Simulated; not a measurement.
Process, species as SMILES: CCC[C@H](C)O → CCC[C](C)O + H atom (the C-H bond at the site shown breaks; other sites are not compared here)
Structures are relaxed separately at B3LYP-D3(BJ)/def2-TZVP, one conformer each, not searched for the lowest. Frequencies are from the program.

Wanted: bond dissociation energy (enthalpy at 298 K, with B3LYP-D3(BJ) rigid-rotor harmonic-oscillator terms), in kcal/mol. Valence correlation only, unless marked. Open shells are spin-unrestricted. No spin-orbit coupling. No relativistic terms. CBS(X,Y): correlation extrapolated as X^-3; Hartree-Fock from the larger set. [CCSD(T)-MP2]/basis is that difference in the basis named.

```csv
level,program,bond dissociation energy (kcal/mol)
PBE0-D3(BJ)/def2-TZVP,unnamed code + dftd3,88.7
PBE0/def2-TZVPD,unnamed code,88.3
BHLYP-D3(BJ)/def2-TZVPD,unnamed code + dftd3,90.7
BHLYP/def2-TZVPD,unnamed code,90.2
B2PLYP-D3(BJ)/def2-TZVPD,unnamed code + dftd3,91.1
RPA@PBE/cc-pVQZ,unnamed code,93.5
SCS-MP2/6-31G*,unnamed code,88.1
CCSD(T)/6-31G*,unnamed code,86.7
CCSD(T)/cc-pVTZ,unnamed code,93.8
"RI-MP2/CBS(cc-pVTZ,cc-pVQZ)+[CCSD(T)-MP2]/cc-pVTZ",unnamed code,95.5
```
